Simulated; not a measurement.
# Al2Se2 monolayer in a perpendicular field, part 2 of 2

What dipole does a perpendicular field induce in the Al2Se2 monolayer, and does the gap follow? A positive field points along +c.

Plane-wave DFT, PBE-D3(BJ), built-in PAW.

So far. Step 2 (Relaxation): The lattice constant a goes from 3.806 to 3.734 Å.

## (3) Atoms held, field 0

A sawtooth potential applies the field, turning back in the middle of the vacuum. With the dipole correction the typed value is the field outside the slab. The induced dipole is small, so the SCF threshold is tight.

The cell differs from the one that the last finished run ended in (c 40.040 → 22.914 Å).

Input file input.yaml:

```yaml
crystal:
  lattice:
    - [3.7337634925, 0.0, 0.0]
    - [-1.8668817463, 3.2335340363, 0.0]
    - [0.0, 0.0, 22.913803349]
  atoms:
    - { symbol: Se, position: [0.3333333333, 0.6666666667, 0.3927763481] }
    - { symbol: Al, position: [0.0, 0.0, 0.4440283768] }
    - { symbol: Al, position: [0.0, 0.0, 0.5559716232] }
    - { symbol: Se, position: [0.3333333333, 0.6666666667, 0.6072236519] }
kpoints:
  mp_grid: { grid: [12, 12, 1] }
  band_path:
    path: [[0, 0, 0], [0.5, 0, 0], [0.33333333, 0.33333333, 0], [0, 0, 0]]
    npoints: 16
hamiltonian:
  xc: pbe
  dispersion: d3bj
scf:
  occupations: { method: fermi_dirac, width: 0.02585 }
  convergence: { dr2_threshold: 1.0e-10 }
efield:
  axis: 3
  dipole_correction: true
  ramp_position: 0.97
  ramp_width: 0.06
  amplitude: 0
output:
  dos: { projected: true, e_range: [-6, 5] }
  write_potential: true
  write_density: true
  volumetric_format: npy
  elf: true
```

On the command line:

```bash
> dft run input.yaml --threads 2 --pin off --max-ram 3072MiB --backend cpu --events-out ev --progress --plain --runs-dir out
```

Numbers of over 12 decimals in the logs are rounded to 6 here.

What it wrote:

```text
[...]
Crystal: 4 atoms, lattice volume = 276.644 Å³
Basis set: ecut = 420 eV, 5429 PW (Γ)
Bands: 23, of which v1, the nominal top of the filled ones, is band 19 counted from 1 (18 counted from 0)
Symmetry: 6 space group operations
k-points: 19 of 144 (time reversal used)
[...]
SCF iter   1: F=—  HF=-12016.902077 eV  |F-HF|=—  |Δ(HF+E_count)|=         —  Δρ=1.33e-3  dr2=1.13e-2  ethr=1.77e-3  p=-0.000 e·Å  D=-1.21e-14 V/Å  ΔV_dip=0.00 eV  dr2_dipole=6.85e-8  V_vac-E_F(+/−)=4.95/4.95 eV  ⟨swp⟩=9.1  Hψ=2477  notcnv=0
efield: sawtooth ramp at fractional position 0.9700 (set: `efield.ramp_position`, or a place that a band, a saddle search or an elastic batch's reference lends), width 0.0600; the density the first Hamiltonian is built on has a dipole p = -0.000 e·Å; the dipole correction subtracts the counter field D = -1.21e-14 V/Å, which shifts the + side's vacuum level by +0.00 eV against the − side's; the planar-averaged density in the ramp window peaks in size at 1.5e-6 e/Å³
[...]
SCF iter   2: F=—  HF=-12016.901205 eV  |F-HF|=—  |Δ(HF+E_count)|=   8.72e-4  Δρ=4.64e-4  dr2=9.79e-4  ethr=2.97e-5  p=0.000 e·Å  D=7.23e-5 V/Å  ΔV_dip=-0.00 eV  dr2_dipole=2.03e-7  V_vac-E_F(+/−)=4.86/4.87 eV  ⟨swp⟩=2.6  Hψ=805  notcnv=0
[...]
SCF iter   9: F=-12016.901527 eV  HF=-12016.901527 eV  |F-HF|=8.08e-10  |Δ(HF+E_count)|=   2.57e-9  Δρ=1.40e-7  dr2=8.69e-11  ethr=1.00e-12  p=0.000 e·Å  D=1.34e-7 V/Å  ΔV_dip=-0.00 eV  dr2_dipole=7.84e-13  V_vac-E_F(+/−)=4.82/4.82 eV  ⟨swp⟩=2.6  Hψ=1574  notcnv=0
SCF 1 converged in 9 iterations: F = -12016.901527 eV  dr2 = 8.69e-11
[...]
NSCF: frozen V_eff on 49 k-points
efield: sawtooth ramp at fractional position 0.9700 (kept from the solve that this one continues, or follows in the run), width 0.0600; the density the first Hamiltonian is built on has a dipole p = 0.000 e·Å; the dipole correction subtracts the counter field D = 1.34e-7 V/Å, which shifts the + side's vacuum level by -0.00 eV against the − side's; the planar-averaged density in the ramp window peaks in size at 3.7e-6 e/Å³
[...]
SCF converged after 9 iterations
Free energy (F): -12016.901527 eV
[...]
Internal energy: -12016.901527 eV  (E = F + TS)
E sigma→0 (E₀):  -12016.901527 eV
Fermi energy:    -0.873423 eV
Dipole field:    D = -0.000001 V/Å  (p = -0.000001 e·Å, saw-weighted, corrected)
Work function:   Φ+ = 4.8213 eV   Φ− = 4.8213 eV
Levels:          The Fermi level and band energies are counted from a zero that moves with the ramp; work functions are not
[...]
--- Band table (eV; the first three rows and the last of 19) ---
  k-point 0: bands = [... 15 lower, -2.6094, -2.5415, -2.5415, -2.0888, 1.0795, 1.7618, 3.2414, 3.2414]
  k-point 1: bands = [... 15 lower, -3.0320, -2.7132, -2.6385, -1.9998, 1.5139, 2.1592, 2.8904, 3.3708]
  k-point 2: bands = [... 15 lower, -3.9070, -2.9703, -2.8808, -1.9313, 1.8212, 2.0820, 3.2899, 3.4745]
  k-point 18: bands = [... 15 lower, -5.5450, -4.0141, -3.3663, -2.8685, 0.1551, 2.3381, 2.3921, 3.3968]
```

Elapsed: 6.5 s, on 2 threads of Intel Xeon Platinum 8559C (Emerald Rapids), shared host; peak memory 0.57 GiB.

Numbers from this step:

```
dipole along the normal            : -1.34e-6 e·Å
gap along the path                 : 2.044 eV
smallest direct gap along the path : 2.676 eV
ionisation energy, upper face      : 5.861 eV
electron affinity, upper face      : 3.817 eV
gap, the smaller of path and mesh  : 2.044 eV
```

Running mean over a fixed 2.7 Å (it still follows the layers) of the planar mean; the ramp of the sawtooth is left out. The electron's electrostatic potential energy less the Fermi level by z:

```tsv
z (Å)	electron's electrostatic potential energy less the Fermi level (eV)
4	4.82
5	4.82
6	4.78
7	3.99
8	0.869
9	-2.81
10	-3.49
11	-1.64
12	-1.77
13	-3.64
14	-2.56
15	1.20
16	4.17
17	4.79
18	4.82
19	4.82
```

The density of states has structure finer than the step of the table below, so its rows give means over 0.2 eV, whole bins alone (the curve runs from -6 to 2.99 eV). Peaks (eV: height): -5.89: 3.84, -4.10: 12.0, -3.27: 6.51, -2.72: 10.2, -1.92: 7.86, -1.07: 6.94, 1.31: 2.79.

The density of states by energy, zero at the Fermi level of the run, which the smearing sets inside the gap; means over each step:

energy (eV), density of states (states/eV a cell) and a bar:
```
     -5.8        1.7 #########
     -5.6        0.9 #####
     -5.4        0.6 ###
     -5.2        0.6 ###
     -5.0        0.5 ###
     -4.8        0.7 ####
     -4.6        1.0 #####
     -4.4        1.4 #######
     -4.2        3.9 #####################
     -4.0        4.3 #######################
     -3.8        1.8 ##########
     -3.6        1.8 #########
     -3.4        3.2 #################
     -3.2        5.3 ############################
     -3.0        3.7 ####################
     -2.8        5.7 ##############################
     -2.6        4.7 #########################
     -2.4        1.7 #########
     -2.2        1.5 ########
     -2.0        2.7 ###############
     -1.8        2.8 ###############
     -1.6        1.3 #######
     -1.4        1.3 #######
     -1.2        2.1 ###########
     -1.0        1.3 #######
     -0.8        0.0 
     -0.6        0.0 
     -0.4        0.0 
     -0.2        0.0 
      0.0        0.0 
      0.2        0.0 
      0.4        0.0 
      0.6        0.0 
      0.8        0.0 
      1.0        0.4 ##
      1.2        2.2 ############
      1.4        2.0 ###########
      1.6        1.1 ######
      1.8        0.9 #####
      2.0        0.7 ####
      2.2        1.0 #####
      2.4        1.4 ########
      2.6        1.7 #########
      2.8        1.7 #########
```

Projected DOS per atom over height of the atomic layer and energy from the Fermi level. Layers: Se Al Al Se from below.

Values in states/eV, 22 rows by 4 columns, each cell a mean:
```
0.25 0.59 0.59 0.25
0.18 0.44 0.44 0.18
0.10 0.25 0.25 0.10
0.21 0.38 0.38 0.21
0.29 0.44 0.44 0.29
0.00 0.00 0.00 0.00
0.00 0.00 0.00 0.00
0.00 0.00 0.00 0.00
0.00 0.00 0.00 0.00
0.24 0.12 0.12 0.24
0.55 0.39 0.39 0.55
0.55 0.56 0.56 0.55
0.68 0.26 0.26 0.68
1.51 0.26 0.26 1.51
1.80 0.39 0.39 1.80
1.52 0.46 0.46 1.52
0.62 0.30 0.30 0.62
1.28 0.67 0.67 1.28
0.36 0.17 0.17 0.36
0.18 0.08 0.08 0.18
0.21 0.11 0.11 0.21
0.50 0.32 0.32 0.50
```
Columns: height of the atomic layer (Å) from 9 to 13.9 (not evenly spaced); rows upwards: energy from the Fermi level (eV) from -5.96 to 2.95.

The electronic bands at the labelled points (eV, zero at the Fermi level of the run, which the smearing sets inside the gap):

```tsv
point	band 16	band 17	band 18	band 19	band 20	band 21	band 22	band 23
Γ	-1.74	-1.67	-1.67	-1.22	1.95	2.64	4.11	4.11
halfway	-3.30	-2.40	-2.30	-1.09	1.93	2.87	4.07	4.24
M	-2.90	-2.78	-2.73	-2.02	1.00	2.13	2.91	3.23
halfway	-3.80	-3.35	-2.60	-1.96	1.32	2.90	3.41	3.88
K	-4.67	-3.14	-2.49	-2.00	1.03	3.21	3.27	4.27
halfway	-3.18	-3.05	-2.87	-1.11	2.33	3.44	3.67	4.46
Γ	-1.74	-1.67	-1.67	-1.22	1.95	2.64	4.11	4.11
```

ELF in the ca plane at fractional y = 0.667, with atoms of Se within 0.2 Å of it. It is the smooth field of the valence electrons, not physical close to the nuclei.

Ten even steps from '0' (0.00) to '9' (0.88), each cell a mean:
```
00000000000000000012345534676434554321000000
00000000000000000000123334787533321100000000
00000000000000000123456544566435665432100000
00000000000000013578888853333347888876421000
00000000000000146899888863111247888999752100
00000000000001358998547763000157854799964100
00000000000001368998326763000157732699974200
00000000000001258999657863000157865899863100
00000000000000136899888863111247888998742000
00000000000000013567888753344347888775310000
```
Columns run along c (16.0 Å, from fractional 0.07 to 0.77 of the cell), rows up along a (3.7 Å). Atoms in or near the plane, at fractional coordinates: Se at (0.39, 0.33), Se at (0.61, 0.33).

Valence density in the ca plane at fractional y = 0.667, with atoms of Se within 0.2 Å of it. It is the smooth field of the valence electrons, not physical close to the nuclei.

Ten steps, logarithmic in the rise over the least value, from '0' (0 e/Å³) to '9' (31 e/Å³), each cell a mean:
```
00000000000000000000000000000000000000000000
00000000000000000000000000000000000000000000
00000000000000000000011000000000110000000000
00000000000000000001121100000001111110000000
00000000000000000012442110000001234320000000
00000000000000000125885210000001378631000000
00000000000000000126996210000001489731000000
00000000000000000024774210000001367521000000
00000000000000000012332110000001233210000000
00000000000000000001111100000001111100000000
```
Columns run along c (16.0 Å, from fractional 0.07 to 0.77 of the cell), rows up along a (3.7 Å). Atoms in or near the plane, at fractional coordinates: Se at (0.39, 0.33), Se at (0.61, 0.33).

Electrostatic potential energy in the ca plane at fractional y = 0.667, with atoms of Se within 0.2 Å of it. With pseudopotentials it is smooth inside the atoms' cores, unlike the true potential.

Ten even steps from '0' (-19 eV) to '9' (4 eV), each cell a mean:
```
99999999999999999999887656888765678899999999
99999999999999999999887556788755678999999999
99999999999999999998877667888766678899999999
99999999999999999987556778888877655689999999
99999999999999999961001588999887300048999999
99999999999999999830320379999985013117999999
99999999999999999821440279999984035306999999
99999999999999999840220389999986012117999999
99999999999999999972002688999887400158999999
99999999999999999997666777888877766789999999
```
Columns run along c (16.0 Å, from fractional 0.07 to 0.77 of the cell; values clipped at the 3rd and 97th percentile), rows up along a (3.7 Å). Atoms in or near the plane, at fractional coordinates: Se at (0.39, 0.33), Se at (0.61, 0.33).

The gap is 2.04 eV, with the valence edge 5.86 eV and the conduction edge 3.82 eV under the upper vacuum level.

## (4) Atoms held, field 0.1 V/Å

input.yaml: that of step 3 with these lines changed.

```diff
@@ -26,5 +26,4 @@
   ramp_width: 0.06
-  amplitude: 0
+  amplitude: 0.1
 output:
-  dos: { projected: true, e_range: [-6, 5] }
   write_potential: true
@@ -32,2 +31 @@
   volumetric_format: npy
-  elf: true
```

What it wrote:

```text
[...]
Crystal: 4 atoms, lattice volume = 276.644 Å³
Basis set: ecut = 420 eV, 5429 PW (Γ)
Bands: 23, of which v1, the nominal top of the filled ones, is band 19 counted from 1 (18 counted from 0)
Symmetry: 6 space group operations
k-points: 19 of 144 (time reversal used)
[...]
--- Band table (eV; the first three rows and the last of 19) ---
  k-point 0: bands = [... 15 lower, -2.6179, -2.5340, -2.5340, -2.0893, 1.0774, 1.7622, 3.2176, 3.2406]
  k-point 1: bands = [... 15 lower, -3.0260, -2.7211, -2.6315, -2.0003, 1.5113, 2.1595, 2.8850, 3.3372]
  k-point 2: bands = [... 15 lower, -3.9034, -2.9771, -2.8749, -1.9317, 1.8188, 2.0815, 3.2729, 3.4511]
  k-point 18: bands = [... 15 lower, -5.5431, -4.0158, -3.3656, -2.8690, 0.1545, 2.3375, 2.3914, 3.3961]
[key lines of the parts left out:]
SCF converged after 12 iterations
Free energy (F): -12016.903778 eV
Fermi energy:    -0.873994 eV
Dipole field:    D = 0.029454 V/Å  (p = 0.045031 e·Å, saw-weighted, corrected)
```

It took 7 s on 2 threads; peak memory 0.53 GiB.

The dipole is 0.0450 e·Å, and the gap 2.044 eV.

## (5) Single point, field -0.1 V/Å

input.yaml: that of step 4 with these lines changed.

```diff
@@ -26,3 +26,3 @@
   ramp_width: 0.06
-  amplitude: 0.1
+  amplitude: -0.1
 output:
```

What it wrote:

```text
[...]
Crystal: 4 atoms, lattice volume = 276.644 Å³
Basis set: ecut = 420 eV, 5429 PW (Γ)
Bands: 23, of which v1, the nominal top of the filled ones, is band 19 counted from 1 (18 counted from 0)
Symmetry: 6 space group operations
k-points: 19 of 144 (time reversal used)
[...]
--- Band table (eV; the first three rows and the last of 19) ---
  k-point 0: bands = [... 15 lower, -2.6179, -2.5340, -2.5340, -2.0893, 1.0774, 1.7622, 3.2176, 3.2406]
  k-point 1: bands = [... 15 lower, -3.0260, -2.7211, -2.6315, -2.0003, 1.5113, 2.1595, 2.8850, 3.3372]
  k-point 2: bands = [... 15 lower, -3.9034, -2.9771, -2.8749, -1.9317, 1.8188, 2.0815, 3.2729, 3.4511]
  k-point 18: bands = [... 15 lower, -5.5431, -4.0158, -3.3656, -2.8690, 0.1545, 2.3375, 2.3914, 3.3961]
[key lines of the parts left out:]
SCF converged after 12 iterations
Free energy (F): -12016.903778 eV
Fermi energy:    -0.873994 eV
Dipole field:    D = -0.029454 V/Å  (p = -0.045031 e·Å, saw-weighted, corrected)
```

Elapsed: 7 s, on 2 threads; peak memory 0.53 GiB.

The dipole is -0.0450 e·Å, and the gap 2.044 eV.

## (6) Response, atoms held

This step: plane-wave DFT, PBE-D3(BJ), built-in PAW; response to a field along the normal, atoms held.

The dipoles give the slope, and the difference of two potentials shows where the field is screened.

This step gave:

| Item | Value |
| --- | --- |
| equivalent conductor thickness p/(ε₀AE) | 6.749 Å |
| distance between the outer atoms | 4.914 Å |

Table of dipole of the cell by applied field:

```tsv
applied field (V/Å)	dipole of the cell (e·Å)
-0.1000	-0.0450
0.0000	-1.3e-6
0.1000	0.0450
```

Local field over the applied field, running mean. From the potentials at -0.1 and 0.1 V/Å; running mean over 2.5 Å. Local field over applied field against z:

```tsv
z (Å)	local field over applied field
4.01	0.999
4.44	0.999
4.87	0.996
5.16	0.993
5.59	0.984
6.01	0.962
6.44	0.915
6.87	0.827
7.16	0.745
7.59	0.599
8.02	0.445
8.45	0.296
8.88	0.176
9.31	0.113
9.60	0.0998
10.02	0.0980
10.45	0.106
10.88	0.128
11.31	0.152
11.60	0.152
12.03	0.128
12.46	0.106
12.89	0.0980
13.32	0.0998
13.61	0.113
14.03	0.176
14.46	0.296
14.89	0.445
15.32	0.599
15.75	0.745
16.04	0.827
16.47	0.915
16.90	0.962
17.33	0.984
17.76	0.993
18.04	0.996
18.47	0.999
18.90	0.999
```

Electrons, planar mean, per unit field. The induced electron density by z:

```tsv
z (Å)	induced electron density (e/Å³ per V/Å)
4.5	6.6e-6
5.0	2.0e-5
5.5	6.1e-5
6.0	1.8e-4
6.5	4.8e-4
7.0	0.00119
7.5	0.00256
8.0	0.00360
8.5	0.00190
9.0	7.3e-4
9.5	1.6e-4
10.0	-0.00148
10.5	-5.0e-4
11.0	9.7e-4
11.5	-1.4e-4
12.0	-9.2e-4
12.5	8.6e-4
13.0	0.00129
13.5	-3.5e-4
14.0	-8.5e-4
14.5	-0.00228
15.0	-0.00356
15.5	-0.00229
16.0	-0.00103
16.5	-4.0e-4
17.0	-1.5e-4
17.5	-5.1e-5
18.0	-1.7e-5
18.5	-5.4e-6
```

The smaller of the gaps on the path and on the k-mesh, counted as 0 under 0.03 eV. The gap stays at 2.04 eV for applied field from -0.1 to 0.1 V/Å.

By hand: between -0.1 and 0.1 V/Å the dipole changes by 0.09006 e·Å, a slope of 0.4503 e·Å²/V. A perfect conductor of thickness t has p = ε₀AEt, so t = 180.95 × 0.4503 / 12.073 = 6.75 Å (e/ε₀ = 180.95 V·Å, A in Å²).

The induced dipole is that of a conductor 6.75 Å thick.

## (7) Summary of results

```json
{
 "gap without field": "2.04 eV",
 "ionisation energy, upper face": "5.86 eV",
 "electron affinity, upper face": "3.82 eV",
 "equivalent conductor thickness, atoms held": "6.75 Å"
}
```

What this shows: The induced dipole equals that of a perfect conductor 6.75 Å thick, while the outer atoms lie 4.91 Å apart; an out-of-plane ε follows only once a thickness t is chosen, by 1 − 1/ε = 6.75 Å / t. The gap stays within 0.01 eV of 2.04 eV over the fields run, up to 0.1 V/Å in size. Semilocal functionals give gaps that are too small, and excitons are not included. Spin-orbit coupling is left out.

[Logs are printed without paths, hosts, clocks, repeated set-up lines and the standing remarks that a program may print on its own settings, such as how far it seeks lower states.]

[Hosts, paths, dates, database ids (printed as entryN), source tags and the programs' standing remarks are cut or masked in the printed files.]

[Maps of the electrostatic potential energy from the program leave out the sawtooth potential of an applied field or a dipole correction, so their vacuum need not be flat; planar profiles and work functions include it.]

[The density of states shown here was stored with 400 of the rows of the run's finer table, so its peaks can read low, often by over a quarter, or be missed, and its means over a window can be off by a tenth or more.]
